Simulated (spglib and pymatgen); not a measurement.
Space group Pmma (No. 51); a = 4.7768 Å, b = 3.0346 Å, c = 5.2126 Å, α = 90.00°, β = 90.00°, γ = 90.00°

```tsv
atom	site	symmetry	x	y	z
Cd	2e	mm2	0.2500	0.0000	0.6873
Au	2f	mm2	0.2500	0.5000	0.1823
```

Problem. Decompose the zone-centre vibrations into irreducible representations and say which are IR or Raman active.

Solution. Point group mmm, 4 atoms in the primitive cell, 12 modes. Γ = 2Ag + 2B2g + 2B3g + 2B1u + 2B2u + 2B3u. Acoustic: B1u + B2u + B3u. IR active: B1u + B2u + B3u. Raman active: 2Ag + 2B2g + 2B3g. Silent: none. (Labels as in phonopy's character tables, standard setting.)

Coordinates from mp-1404 of the Materials Project (computed, not measured). Worked out with spglib and pymatgen to 0.01 Å.
